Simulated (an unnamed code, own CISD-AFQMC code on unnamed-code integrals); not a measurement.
CH2Si, SMILES `C=[Si]` (excited triplet) (charge 0, multiplicity 3). This triplet is an excited state, 1.69 eV above the relaxed singlet at the level composite: frozen-core CCSD(T) with HF/cc-pVQZ and the correlation energy extrapolated as X^-3 from cc-pVTZ and cc-pVQZ, plus phaseless AFQMC minus CCSD(T) in cc-pVTZ // B3LYP-D3(BJ)/def2-TZVP (unnamed code).

Cartesian coordinates (Å):
```xyz
4

C     -0.1660     0.0004    -0.0562
Si     1.7052    -0.0150    -0.0497
H     -0.7667     0.9102    -0.0738
H     -0.7817    -0.8993    -0.0428
```
Charge 0, spin multiplicity 3.

Frozen-core correlation energies in cc-pVDZ at a geometry from B3LYP-D3(BJ)/def2-TZVP, on an HF energy of -327.85826 Ha (<S^2> = 2.03). Wave-function levels are from the unnamed code, the walk from an own CISD-AFQMC code on the unnamed code integrals (time step 0.005/Ha, trial state from CCSD amplitudes, largest double 0.06).

```
level     correlation energy (mHa)
--------  ------------------------
MP2                         -175.6
CCSD                        -211.3
CCSD(T)                     -217.1
CCSDT(Q)                    -218.5
```

Question: What correlation energy does phaseless AFQMC give, and where does it lie among these levels?

Answer: -217.3 ± 0.2 mHa (one standard error). AFQMC minus each level: MP2 -41.7 mHa, CCSD -6.0 mHa, CCSD(T) -0.2 mHa, CCSDT(Q) +1.2 mHa.
